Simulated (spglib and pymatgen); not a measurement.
```cif
data_Ga36Rh12Y8
_chemical_formula_sum 'Y8 Ga36 Rh12'
_space_group_name_H-M_alt 'Cmcm'
_space_group_IT_number 63
_space_group_name_Hall '-C 2c 2'
_cell_length_a 12.93610
_cell_length_b 7.50811
_cell_length_c 9.49574
_cell_angle_alpha 90.000
_cell_angle_beta 90.000
_cell_angle_gamma 90.000
loop_
_atom_site_label
_atom_site_type_symbol
_atom_site_symmetry_multiplicity
_atom_site_Wyckoff_symbol
_atom_site_fract_x
_atom_site_fract_y
_atom_site_fract_z
_atom_site_occupancy
Y1 Y 8 g 0.16437 0.33354 0.25000 1
Ga1 Ga 8 f 0.00000 0.16525 0.06524 1
Ga2 Ga 8 g 0.10388 0.05885 0.75000 1
Ga3 Ga 16 h 0.33393 0.16841 0.07741 1
Ga4 Ga 4 c 0.00000 0.62836 0.25000 1
Rh1 Rh 4 b 0.00000 0.50000 0.00000 1
Rh2 Rh 8 e 0.17150 0.00000 0.00000 1
```

**Question.** How many optical modes are there at Γ, of which symmetry, and which show in IR and Raman spectra?

**Answer.** Point group mmm, 28 atoms in the primitive cell, 84 modes. Γ = 11Ag + 11B1g + 8B2g + 9B3g + 8Au + 12B1u + 14B2u + 11B3u. Acoustic: B1u + B2u + B3u. IR active: 11B1u + 13B2u + 10B3u. Raman active: 11Ag + 11B1g + 8B2g + 9B3g. Silent: 8Au. (Labels as in phonopy's character tables, standard setting.)

The structure is the DFT-relaxed one (GGA, GGA+U or r2SCAN) of Materials Project entry mp-1207775. Analysis: spglib and pymatgen, 0.01 Å.
